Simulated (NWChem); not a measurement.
Molecule: C2H5ClOSi; SMILES CC(=O)[SiH2]Cl

```xyz
10

C     -1.6020     1.3265     0.0920
C     -0.0937     1.2684     0.1124
O      0.6112     2.2653     0.0992
Si     0.9444    -0.3620     0.1618
Cl    -0.2232    -2.0938     0.1892
H     -1.9866     0.7895    -0.7849
H     -2.0105     0.8147     0.9730
H     -1.9384     2.3668     0.0720
H      1.7990    -0.3928    -1.0469
H      1.7718    -0.3360     1.3893
```
Atoms are numbered in this order, from 1.

Computed with NWChem. Pople sets run with spherical d functions. Coordinates come from a B3LYP/6-31G* (spherical d) optimisation. Level: B3LYP/6-31G* with SMD (1 M gas to 1 M solution), gas-phase geometry. Reactions with the solvent are ignored.

For solvent water:

```yaml
solvation free energy (kcal/mol): -1.7
cavity-dispersion-structure term (kcal/mol): 4.0
dipole in solution (D): 1.51
```

Q: What are these values for solvent toluene?

A: 
| Property | Value |
|---|---|
| solvation free energy (kcal/mol) | -4.5 |
| cavity-dispersion-structure term (kcal/mol) | -2.2 |
| dipole in solution (D) | 1.19 |
